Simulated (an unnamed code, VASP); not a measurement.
# Cross-check of SrNi2As2 between VASP and the unnamed code, part 2 of 3

One calculation is typed for both programs; each brings its own data sets and cutoff. How far apart do they land?

VASP 6.6.1 and the unnamed code.

So far. Step 2 (VASP: single point, LDA): The moments of the start collapse, so the state is non-magnetic; other starts or orders were not tried. The PAW data sets were made with PBE, though LDA sets exist; this is a small mismatch. At this level the cell is under a tension of 5.0 GPa, so at these settings it is away from equilibrium.

### Step 3. The unnamed code: single point, LDA

Level of this step: the unnamed code beside VASP: Kohn-Sham DFT, plane waves, LDA (unnamed code).

The unnamed code runs on its default PAW (the set named soft_2) files.

The same cell, functional (in two slightly different forms), mesh and smearing now go to the unnamed code, which takes its cutoff from its data sets.

input.yaml

```yaml
crystal:
  lattice:
    - [-4.073255465, 4.073255465, 10.9912001768]
    - [0.0, 0.0, 10.9912001768]
    - [0.0, 4.073255465, 0.0]
  atoms:
    - { symbol: Sr, position: [0.0, 0.0, 0.0] }
    - { symbol: Sr, position: [0.5, 0.0, 0.0] }
    - { symbol: Ni, position: [0.0, 0.25, 0.5], spin: 1.0 }
    - { symbol: Ni, position: [0.5, 0.25, 0.5], spin: -1.0 }
    - { symbol: Ni, position: [0.5, 0.75, 0.5], spin: 1.0 }
    - { symbol: Ni, position: [0.0, 0.75, 0.5], spin: -1.0 }
    - { symbol: As, position: [0.0, 0.64527323, 0.0] }
    - { symbol: As, position: [0.5, 0.64527323, 0.0] }
    - { symbol: As, position: [0.0, 0.35472677, 0.0] }
    - { symbol: As, position: [0.5, 0.35472677, 0.0] }
hamiltonian:
  xc: lda
  pseudopotentials: { kind: paw }
magnetization:
  spin_polarized: true
kpoints:
  mp_grid: { grid: [8, 8, 8] }
scf:
  occupations: { method: fermi_dirac, width: 0.05 }
  n_extra_bands: 10
output:
  forces: true
  stress: true
  eigenvalues: true
```

On the command line:

```
> dft run input.yaml --threads 4 --pin off --max-ram 9216MiB --backend cpu --events-out ev --progress --plain --runs-dir out
```

Numbers of over 12 decimals in the logs are rounded to 6 here.

What it wrote:

```text
scf.n_extra_bands = 10 over 76 filled bands (N_el = 152.0): the run solves 86 bands
Engine: dft, aarch64-unknown-linux-gnu
Pseudopotentials: kind: paw
Pseudopotential: Sr, paw, valence charge 10, recommended cutoff 420 eV (normal), Sr.paw
Pseudopotential: Ni, paw, valence charge 18, recommended cutoff 420 eV (normal), Ni.paw
Pseudopotential: As, paw, valence charge 15, recommended cutoff 420 eV (normal), As.paw
Functional definition: SPW92
  exchange = slater_x
  correlation = pw_c
Crystal: 10 atoms, lattice volume = 182.360 Å³
Basis set: ecut = 420 eV, 3589 PW (Γ)
Bands: 86, of which v1, the nominal top of the filled ones, is band 76 counted from 1 (75 counted from 0)
Symmetry: 16 space group operations
Space group: P4/nmm (ITA 129), of the structure as read, at distance tolerance 5.7e-5 Å
Magnetic group: BNS 129.422 (UNI 1082), of the structure as read, at distance tolerance 5.7e-5 Å
k-points: 75 of 512
Non-local potential: Sr, projectors of the file, l = 0: 3, l = 1: 2, l = 2: 2
Non-local potential: Ni, projectors of the file, l = 0: 3, l = 1: 2, l = 2: 3, l = 3: 1
Non-local potential: As, projectors of the file, l = 0: 2, l = 1: 2, l = 2: 3, l = 3: 1
PAW form: soft (Blöchl's): semilocal exchange-correlation on the pseudo side does not see the compensation charge
PAW frozen core: Sr, regenerated for the run's functional, and the local potential with it (the file was generated under x = pbe(κ = 0.804, μ = 0.219515), c = pbe(β = 0.066725))
PAW frozen core: Ni, regenerated for the run's functional, and the local potential with it (the file was generated under x = pbe(κ = 0.804, μ = 0.219515), c = pbe(β = 0.066725))
PAW frozen core: As, regenerated for the run's functional, and the local potential with it (the file was generated under x = pbe(κ = 0.804, μ = 0.219515), c = pbe(β = 0.066725))
PAW one-centre angular grid: Sr, 110 points (default); XC on 64 Gauss nodes
PAW one-centre angular grid: Ni, 590 points (default); XC on 64 Gauss nodes
PAW one-centre angular grid: As, 590 points (default); XC on 64 Gauss nodes
Initial density: superposition of atomic densities (chi_scale 0.1, normalization cell, long waves kept (reshape's long-wave potential 0.01 eV rms))
Starting moments: Σ|m| = 4 μB on 4 of 10 sites
Starting magnetic order: antiferromagnet; a translation exchanges its spin sublattices: spin-degenerate at every k-point
Initial wavefunctions: pseudopotential atomic-orbital guess
Functional: x = slater, c = lda
SCF iter   1: F=—  HF=-49083.688223 eV  |F-HF|=—  |Δ(HF+E_count)|=         —  Δρ=5.76e-2 (↑5.76e-2 ↓5.76e-2)  dr2=2.09e1  dr2_m=4.66e-1  M=0.000 μB ∫|m|=3.100 μB  β_m=0.30  ethr=3.10e-3  ⟨swp⟩=6.9  Hψ=25627  notcnv=0  defer=22
Mixer restart at iter 1: flushing history
preconditioner: auto → Kerker (q_TF=auto, 2.647 Å⁻¹)  [metal: Δε(μ)=0.015 eV  Ē_g=8.118 eV  σ=0.050 eV  W_gap=0.07  n_scr=56 (ndim 8)  ℏωp=24.0 eV  f_vac=0.000  D(μ)=9.05/eV (n_scr^D=74)]
spin=Collinear: Kerker preconditioning applied to the charge; magnetization (m = ρ↑ − ρ↓) channel mixes plain (no charge-response kernel on spin).
SCF iter   2: F=—  HF=-49077.161431 eV  |F-HF|=—  |Δ(HF+E_count)|=    6.53e0  Δρ=5.32e-2 (↑5.32e-2 ↓5.32e-2)  dr2=2.57e0  dr2_m=3.97e0  M=0.000 μB ∫|m|=0.930 μB  β_m=0.29  ethr=3.10e-3  ⟨swp⟩=3.0  Hψ=14098  notcnv=0  defer=139
SCF iter   3: F=—  HF=-49079.265943 eV  |F-HF|=—  |Δ(HF+E_count)|=    2.10e0  Δρ=4.37e-2 (↑4.37e-2 ↓4.37e-2)  dr2=1.29e0  dr2_m=2.91e0  M=0.000 μB ∫|m|=0.732 μB  β_m=0.09  ethr=1.69e-3  ⟨swp⟩=2.0  Hψ=9954  notcnv=0  defer=162
SCF iter   4: F=—  HF=-49080.577040 eV  |F-HF|=—  |Δ(HF+E_count)|=    1.31e0  Δρ=3.70e-2 (↑3.70e-2 ↓3.70e-2)  dr2=8.79e-1  dr2_m=2.15e0  M=0.000 μB ∫|m|=0.599 μB  β_m=0.13  ethr=8.46e-4  ⟨swp⟩=2.0  Hψ=8401  notcnv=0  defer=162
SCF iter   5: F=—  HF=-49082.702084 eV  |F-HF|=—  |Δ(HF+E_count)|=    2.13e0  Δρ=2.33e-2 (↑2.33e-2 ↓2.33e-2)  dr2=5.93e-1  dr2_m=7.93e-1  M=0.000 μB ∫|m|=0.332 μB  β_m=0.50  ethr=5.78e-4  ⟨swp⟩=2.9  Hψ=10612  notcnv=0  defer=160
SCF iter   6: F=—  HF=-49083.995252 eV  |F-HF|=—  |Δ(HF+E_count)|=    1.29e0  Δρ=1.31e-2 (↑1.31e-2 ↓1.31e-2)  dr2=4.35e-2  dr2_m=2.66e-1  M=0.000 μB ∫|m|=0.172 μB  β_m=0.64  ethr=3.90e-4  ⟨swp⟩=3.1  Hψ=10416  notcnv=0  defer=160
SCF iter   7: F=—  HF=-49083.980231 eV  |F-HF|=—  |Δ(HF+E_count)|=   1.50e-2  Δρ=6.01e-3 (↑6.01e-3 ↓6.01e-3)  dr2=3.58e-2  dr2_m=5.34e-2  M=0.000 μB ∫|m|=0.075 μB  β_m=0.82  ethr=2.86e-5  ⟨swp⟩=2.1  Hψ=11266  notcnv=0  defer=164
SCF iter   8: F=—  HF=-49083.978282 eV  |F-HF|=—  |Δ(HF+E_count)|=   1.95e-3  Δρ=9.34e-3 (↑9.34e-3 ↓9.34e-3)  dr2=6.42e-2  dr2_m=1.28e-1  M=0.000 μB ∫|m|=0.117 μB  β_m=0.70  ethr=2.35e-5  ⟨swp⟩=2.2  Hψ=12471  notcnv=0  defer=164
SCF iter   9: F=—  HF=-49083.976694 eV  |F-HF|=—  |Δ(HF+E_count)|=   1.59e-3  Δρ=6.19e-3 (↑6.19e-3 ↓6.19e-3)  dr2=1.27e-2  dr2_m=6.03e-2  M=0.000 μB ∫|m|=0.083 μB  β_m=0.85  ethr=2.35e-5  ⟨swp⟩=2.0  Hψ=8644  notcnv=0  defer=164
SCF iter  10: F=—  HF=-49083.974500 eV  |F-HF|=—  |Δ(HF+E_count)|=   2.19e-3  Δρ=1.52e-3 (↑1.52e-3 ↓1.52e-3)  dr2=9.57e-4  dr2_m=3.67e-3  M=0.000 μB ∫|m|=0.021 μB  β_m=0.70  ethr=8.36e-6  ⟨swp⟩=2.1  Hψ=9303  notcnv=0  defer=164
SCF iter  11: F=—  HF=-49083.974214 eV  |F-HF|=—  |Δ(HF+E_count)|=   2.86e-4  Δρ=2.76e-4 (↑2.76e-4 ↓2.76e-4)  dr2=1.51e-4  dr2_m=9.62e-5  M=0.000 μB ∫|m|=0.004 μB  β_m=0.73  ethr=6.30e-7  ⟨swp⟩=2.0  Hψ=11780  notcnv=0  defer=161
SCF iter  12: F=—  HF=-49083.974190 eV  |F-HF|=—  |Δ(HF+E_count)|=   2.36e-5  Δρ=7.26e-5 (↑7.26e-5 ↓7.26e-5)  dr2=3.27e-5  dr2_m=8.68e-7  M=0.000 μB ∫|m|=0.000 μB  β_m=0.86  ethr=9.93e-8  ⟨swp⟩=2.0  Hψ=6996  notcnv=0  defer=161
SCF iter  13: F=—  HF=-49083.974187 eV  |F-HF|=—  |Δ(HF+E_count)|=   2.49e-6  Δρ=6.24e-6 (↑6.24e-6 ↓6.24e-6)  dr2=5.00e-7  dr2_m=2.67e-9  M=0.000 μB ∫|m|=0.000 μB  β_m=0.92  ethr=2.15e-8  ⟨swp⟩=2.0  Hψ=8376  notcnv=0  defer=161
SCF iter  14: F=—  HF=-49083.974188 eV  |F-HF|=—  |Δ(HF+E_count)|=   6.90e-7  Δρ=1.80e-5 (↑1.80e-5 ↓1.80e-5)  dr2=2.14e-6  dr2_m=3.12e-10  M=0.000 μB ∫|m|=0.000 μB  β_m=0.92  ethr=3.29e-10  ⟨swp⟩=2.0  Hψ=11938  notcnv=0  defer=161
SCF iter  15: F=—  HF=-49083.974188 eV  |F-HF|=—  |Δ(HF+E_count)|=   1.03e-8  Δρ=1.55e-6 (↑1.55e-6 ↓1.55e-6)  dr2=4.56e-8  dr2_m=1.48e-11  M=0.000 μB ∫|m|=0.000 μB  β_m=0.96  ethr=3.29e-10  ⟨swp⟩=2.2  Hψ=11766  notcnv=0  defer=161
SCF iter  16: F=—  HF=-49083.974188 eV  |F-HF|=—  |Δ(HF+E_count)|=  9.68e-10  Δρ=4.05e-6 (↑4.05e-6 ↓4.05e-6)  dr2=1.12e-7  dr2_m=1.28e-12  M=0.000 μB ∫|m|=0.000 μB  β_m=0.98  ethr=3.00e-11  ⟨swp⟩=2.0  Hψ=9180  notcnv=0  defer=161
SCF iter  17: F=-49083.974188 eV  HF=-49083.974188 eV  |F-HF|=1.62e-8  |Δ(HF+E_count)|=   1.00e-8  Δρ=1.65e-6 (↑1.65e-6 ↓1.65e-6)  dr2=1.62e-8  dr2_m=1.03e-12  M=0.000 μB ∫|m|=0.000 μB  ethr=3.00e-11  ⟨swp⟩=8.9  Hψ=24479  notcnv=0
SCF 1 converged in 17 iterations: F = -49083.974188 eV  dr2 = 1.62e-8
  greatest PAW one-centre occupation: 1.002 electrons in one spin orbital (limit 2), on the Ni atom at site 5 (counted from 0), in its partial waves of l = 1
WARN: the starting moments were not kept: the SCF closed with an absolute magnetisation of 3.4e-7 μB, where they sum to 4 μB in size (4 sites). That is at most 0.1 of that sum. Measured as dr2_m measures the in/out step, that magnetisation stands 1.4e-14 eV from none, at or under the dr2_threshold of 1.0e-7 eV: it is no larger than a step whose dr2_m would equal this threshold. The system may hold no moment; this SCF [...]
SCF converged after 17 iterations
Magnetization: 0.0000 μB (76.0000 up, 76.0000 down)
Absolute magnetization: 0.0000 μB (∫|ρ↑−ρ↓|, with the PAW one-centre terms)
Spin contamination: 0.0000 ħ² per cell (⟨S²⟩ above its minimum at these occupations)
Per-site moments (μB) at R_I (Å): [(9.723494266379366e-17, 1.358450), (-9.723494502661878e-17, 1.358450), (9.216665357728033e-9, 0.965005), (-9.216665357728035e-9, 0.965005), (9.216665335889999e-9, 0.965005), (-9.21666533589e-9, 0.965005), (-3.6669269717597587e-9, 0.965005), (3.6669269717597563e-9, 0.965005), (3.6669268752400483e-9, 0.965005), (-3.6669268752400488e-9, 0.965005)]
Free energy (F): -49083.974188 eV
Harris-Foulkes:  -49083.974188 eV  (|F-HF|=1.62e-8)
Internal energy: -49083.926741 eV  (E = F + TS)
E sigma→0 (E₀):  -49083.950464 eV
Entropy (-TS):   -0.047448 eV (-4.745 meV/atom)
Fermi energy:    12.422854 eV
--- Per-component energies (eV) ---
  E_band       = -2462.014175
  E_kinetic    = 2052.373886
  E_local      = -28676.856888  (includes V_loc(G=0)·N_el)
  E_nonlocal   = 325.878601
  E_hartree    = 13119.488595
  E_xc         = -1000.466042
  E_vxc        = -1084.203721  (∫ρ·V_xc dr)
  E_paw        = -18481.670399  (= ΣΔE_a)
  E_vpaw       = -1318.207128  (= ΣTr[D̂ρ^β])
  E_aug_tail   = 0.001558  (compensation charges beyond the density's cutoff)
  E_ewald      = -16433.301723
  E_core_change = 10.625673  (= ΣΔE_core)
  E_smearing   = -0.047448  (= −TS)
  E_closure    = -0.000000  (closes the sum)
  Σ components = -49083.974188   (vs F -49083.974188, Δ=0.00e0)
--- Forces (eV/Å), atoms counted from 1 ---
  atom   1  Sr     0.00000000    -0.00000000    -0.00000000
  atom   2  Sr     0.00000000    -0.00000000     0.00000000
  atom   3  Ni     0.00000000    -0.00000000     0.00000000
  atom   4  Ni    -0.00000000     0.00000000     0.00000000
  atom   5  Ni    -0.00000000    -0.00000000     0.00000000
  atom   6  Ni     0.00000000     0.00000000     0.00000000
  atom   7  As    -0.00000000    -0.00000000     0.17736124
  atom   8  As    -0.00000000    -0.00000000     0.17736124
  atom   9  As     0.00000000     0.00000000    -0.17736124
  atom  10  As    -0.00000000     0.00000000    -0.17736124
  max |Σ_I F_I| component: 4.77e-18 eV/Å
--- Stress (GPa, compression-positive) ---
       -5.397151       0.000000       0.000000
        0.000000      -5.397151       0.000000
        0.000000       0.000000      -5.330476
  P = ⅓ Tr σ = -5.3749 GPa (-53.749 kbar)
--- Band table (eV; the first three rows and the last of 150) ---
  k-point 0 ↑: bands = [... 72 lower, 11.5177, 12.2415, 12.4375, 13.2065, 13.4265, 13.8495, 13.8495, 14.2923, ... 6 higher]
  k-point 1 ↑: bands = [... 72 lower, 11.7096, 12.1186, 12.5814, 12.6160, 12.9438, 13.5798, 14.2060, 14.2146, ... 6 higher]
  k-point 2 ↑: bands = [... 72 lower, 11.7498, 11.7968, 11.9922, 12.1793, 12.3394, 12.4544, 13.1761, 14.5388, ... 6 higher]
  k-point 74 ↓: bands = [... 72 lower, 11.0274, 11.0274, 11.7156, 11.7156, 11.7156, 11.7156, 11.7452, 11.7452, ... 6 higher]
```

It took 2.4 min on 4 threads of Arm Neoverse V1, shared host; peak memory 2.5 GiB.

The run ends at a pressure of -5.37 GPa, with forces up to 0.18 eV/Å.

### Step 4. Differences

Known differences besides the PAW data sets themselves: the two LDA forms differ slightly; the data sets hold 152 valence electrons in the unnamed code (default PAW (the set named soft_2) files) and 80 in VASP; the cutoff is 420 eV in the unnamed code and 400 eV in VASP; the unnamed code makes its cores anew for this functional, VASP keeps those of its PBE data sets. Total energies have different zeros and are not compared.

Compared:

| quantity | unnamed code | VASP | difference |
| --- | --- | --- | --- |
| pressure (GPa) | -5.37 | -4.98 | -0.40 |

Forces (eV/Å; atoms numbered as in POSCAR):

| atom | unnamed code x, y, z | VASP x, y, z |
| --- | --- | --- |
| Sr1 | 0.000, 0.000, 0.000 | 0.000, 0.000, 0.000 |
| Sr2 | 0.000, 0.000, 0.000 | 0.000, 0.000, 0.000 |
| Ni3 | 0.000, 0.000, 0.000 | 0.000, 0.000, 0.000 |
| Ni4 | 0.000, 0.000, 0.000 | 0.000, 0.000, 0.000 |
| Ni5 | 0.000, 0.000, 0.000 | 0.000, 0.000, 0.000 |
| Ni6 | 0.000, 0.000, 0.000 | 0.000, 0.000, 0.000 |
| As7 | 0.000, 0.000, 0.177 | 0.000, 0.000, 0.112 |
| As8 | 0.000, 0.000, 0.177 | 0.000, 0.000, 0.112 |
| As9 | 0.000, 0.000, -0.177 | 0.000, 0.000, -0.112 |
| As10 | 0.000, 0.000, -0.177 | 0.000, 0.000, -0.112 |

The forces differ by 24 meV/Å r.m.s., which is 58.8 % of the r.m.s. force of 0.04 eV/Å (both taken over all components).

### Step 5. Further runs

The difference is large enough to ask for its cause, so further runs change the set-up of one program at a time, as the table lists.

| run | r.m.s. force difference (meV/Å) |
| --- | --- |
| as above | 24 |
| cores kept as stored, as VASP does, whose cores stay as stored | 22 |
| norm-conserving potentials (cutoff 1333 eV) | 19 |

Wall times of the further runs, in the table's order: the unnamed code 2.3 min and the unnamed code 4.3 min, on 4 threads of Arm Neoverse V1, shared host.

(Part 2 of 3 ends here.)

[Lines on the potential files, build, host, timing and source positions are cut from VASP's logs without a mark.]

[Logs are printed without paths, hosts, clocks, repeated set-up lines and the standing remarks that a program may print on its own settings, such as how far it seeks lower states.]

[Hosts, paths, dates, database ids (printed as entryN), source tags and the programs' standing remarks are cut or masked in the printed files.]
